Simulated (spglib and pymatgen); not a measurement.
Film: Nd(GeRh)2, I4/mmm (No. 139), a = b = 4.1579 Å, c = 10.4585 Å, α = β = γ = 90.00°.

Substrate: Cu, Fm-3m (No. 225), a = b = c = 3.5774 Å, α = β = γ = 90.00°; face (111).

**Question.** How well do low-index faces of Nd(GeRh)2 match Cu (111)? Give a small common cell within about 3 % in length and 1 % in angle.

**Answer.** One answer among several that fit: lattice matching after Zur and McGill, cells up to 250 Å², about 3 % in length and 1 % in angle, strain as put on the film; geometry alone, chemistry at the interface ignored.

```json
[
 {"film face": "(001)", "film meshes": "12", "substrate meshes": "38", "area (Å²)": "210.6", "side 1 (Å)": "13.39", "side 2 (Å)": "16.59", "angle (°)": "71.5", "strain 1 (%)": "+1.8", "strain 2 (%)": "-0.3"},
 {"film face": "(100)", "film meshes": "none", "substrate meshes": "–", "area (Å²)": "–", "side 1 (Å)": "–", "side 2 (Å)": "–", "angle (°)": "–", "strain 1 (%)": "–", "strain 2 (%)": "–"},
 {"film face": "(110)", "film meshes": "none", "substrate meshes": "–", "area (Å²)": "–", "side 1 (Å)": "–", "side 2 (Å)": "–", "angle (°)": "–", "strain 1 (%)": "–", "strain 2 (%)": "–"},
 {"film face": "(101)", "film meshes": "none", "substrate meshes": "–", "area (Å²)": "–", "side 1 (Å)": "–", "side 2 (Å)": "–", "angle (°)": "–", "strain 1 (%)": "–", "strain 2 (%)": "–"}
]
```

Cu: Coordinates from mp-30 of the Materials Project (computed, not measured).

The structure is the DFT-relaxed one (GGA, GGA+U or r2SCAN) of Materials Project entry mp-4920. Analysis: spglib and pymatgen, 0.01 Å.
